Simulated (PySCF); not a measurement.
Gas-phase reaction: 5 CHCl2 = CCl2 + 2 CCl4 + C2H5

Energies from PySCF, thermal terms from the rigid-rotor harmonic-oscillator model, ideal gas at 1 bar. † marks an energy on the PBE0/def2-TZVP geometry and frequencies. Open shells (unrestricted): CHCl2 (multiplicity 2), C2H5 (multiplicity 2); the rest are closed-shell singlets. B3LYP is the form with VWN-RPA correlation. CHCl2: computed as isolated molecules; such fragments, hydroxides, amides, oligomers or adducts are transient or little studied in the gas.

ωB97X-V/def2-TZVP† gives ΔH°(298 K) = -245 kJ.

Question: What do PBE/def2-TZVP†, LDA/def2-TZVP†, B3LYP/def2-TZVP† give?

Answer: PBE/def2-TZVP†: -224 kJ; LDA/def2-TZVP†: -296 kJ; B3LYP/def2-TZVP†: -195 kJ. For scale, ΔH°(298 K) is -245 kJ at this level, -279 kJ at ωB97M-V/def2-TZVP†, and runs from -405 to -16 kJ over the 20 levels computed.
